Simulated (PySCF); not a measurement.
Bonds broken one at a time in the series HO-X. All species are isolated molecules in the gas phase. One relaxed conformer stands for each flexible species; it need not be the lowest. Strings in code marks are SMILES.

Calculation: PBE-D3(BJ)/def2-TZVP // B3LYP-D3(BJ)/def2-TZVP (PySCF 2.14.0). 

A: radical fragment (`O[CH2]`)
B: radical fragment (`[CH3]`)
C: radical fragment (`[SH]`)
D: radical fragment (`[OH]`)
E: radical fragment (`O[CH]C` (C–C–O–H torsion 177°))
F: radical fragment (`O=[C]OC` (C–O–C–O torsion 0°))

A design calls for the highest highest occupied spin orbital in this set. Which member fits?

E (-3.39 eV); next is A (-3.71 eV).
